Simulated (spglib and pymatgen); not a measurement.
## Er5Ge3C in P6₃/mcm

Space group P6₃/mcm (No. 193); a = b = 8.366 Å, c = 6.390 Å, α = β = 90.00°, γ = 120.00°

| atom | site | symmetry | x | y | z |
|---|---|---|---|---|---|
| Er | 4d | 3.2 | 0.3333 | 0.6667 | 0.0000 |
| Er | 6g | m2m | 0.2199 | 0.2199 | 0.2500 |
| Ge | 6g | m2m | 0.5914 | 0.5914 | 0.2500 |
| C | 2b | -3.m | 0.0000 | 0.0000 | 0.0000 |

**Question.** Expand the sites to the full conventional cell.

**Answer.** 18 atoms, in fractional coordinates:

| atom | x | y | z |
|---|---|---|---|
| Er | 0.3333 | 0.6667 | 0.0000 |
| Er | 0.3333 | 0.6667 | 0.5000 |
| Er | 0.6667 | 0.3333 | 0.0000 |
| Er | 0.6667 | 0.3333 | 0.5000 |
| Er | 0.0000 | 0.2199 | 0.7500 |
| Er | 0.0000 | 0.7801 | 0.2500 |
| Er | 0.2199 | 0.0000 | 0.7500 |
| Er | 0.2199 | 0.2199 | 0.2500 |
| Er | 0.7801 | 0.0000 | 0.2500 |
| Er | 0.7801 | 0.7801 | 0.7500 |
| Ge | 0.0000 | 0.4086 | 0.2500 |
| Ge | 0.0000 | 0.5914 | 0.7500 |
| Ge | 0.4086 | 0.0000 | 0.2500 |
| Ge | 0.4086 | 0.4086 | 0.7500 |
| Ge | 0.5914 | 0.0000 | 0.7500 |
| Ge | 0.5914 | 0.5914 | 0.2500 |
| C | 0.0000 | 0.0000 | 0.0000 |
| C | 0.0000 | 0.0000 | 0.5000 |

The structure is the DFT-relaxed one (GGA, GGA+U or r2SCAN) of Materials Project entry mp-1105712. Analysis: spglib and pymatgen, 0.01 Å.
